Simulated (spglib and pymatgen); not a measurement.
**Ba4In2Te2S5 structure problem**

Space group P4/mbm (No. 127); a = b = 8.5103 Å, c = 11.1800 Å, α = β = γ = 90.00°

| atom | site | symmetry | x | y | z |
|---|---|---|---|---|---|
| Ba | 4g | m.2m | 0.1600 | 0.3400 | 0.0000 |
| Ba | 4e | 4.. | 0.0000 | 0.0000 | 0.2803 |
| In | 4f | 2.mm | 0.0000 | 0.5000 | 0.3400 |
| Te | 4h | m.2m | 0.1830 | 0.3170 | 0.5000 |
| S | 8k | ..m | 0.3441 | 0.1559 | 0.1957 |
| S | 2a | 4/m.. | 0.0000 | 0.0000 | 0.0000 |

**Question.** Which reflections appear in the electron diffraction pattern down [110]?

**Answer.** one of each Friedel pair, out to 0.39 1/Å (kinematic intensities, thin crystal, no double diffraction; above 0.5 % of the strongest):

```json
[
 {"hkl": "001", "g (1/Å)": "0.089", "d (Å)": "11.180", "I (%)": "2.1"},
 {"hkl": "1 -1 0", "g (1/Å)": "0.166", "d (Å)": "6.018", "I (%)": "0.6"},
 {"hkl": "002", "g (1/Å)": "0.179", "d (Å)": "5.590", "I (%)": "0.8"},
 {"hkl": "1 -1 1", "g (1/Å)": "0.189", "d (Å)": "5.299", "I (%)": "0.6"},
 {"hkl": "1 -1 -1", "g (1/Å)": "0.189", "d (Å)": "5.299", "I (%)": "0.6"},
 {"hkl": "1 -1 2", "g (1/Å)": "0.244", "d (Å)": "4.096", "I (%)": "9.2"},
 {"hkl": "1 -1 -2", "g (1/Å)": "0.244", "d (Å)": "4.096", "I (%)": "9.2"},
 {"hkl": "003", "g (1/Å)": "0.268", "d (Å)": "3.727", "I (%)": "17"},
 {"hkl": "2 -2 0", "g (1/Å)": "0.332", "d (Å)": "3.009", "I (%)": "100"},
 {"hkl": "2 -2 1", "g (1/Å)": "0.344", "d (Å)": "2.905", "I (%)": "4.3"},
 {"hkl": "2 -2 -1", "g (1/Å)": "0.344", "d (Å)": "2.905", "I (%)": "4.3"},
 {"hkl": "004", "g (1/Å)": "0.358", "d (Å)": "2.795", "I (%)": "75"},
 {"hkl": "2 -2 2", "g (1/Å)": "0.377", "d (Å)": "2.649", "I (%)": "3.6"},
 {"hkl": "2 -2 -2", "g (1/Å)": "0.377", "d (Å)": "2.649", "I (%)": "3.6"},
 {"hkl": "1 -1 4", "g (1/Å)": "0.394", "d (Å)": "2.535", "I (%)": "9.5"},
 {"hkl": "1 -1 -4", "g (1/Å)": "0.394", "d (Å)": "2.535", "I (%)": "9.5"}
]
```

Structure: Materials Project mp-1193666, relaxed with DFT. (spglib and pymatgen; tolerance 0.01 Å.)
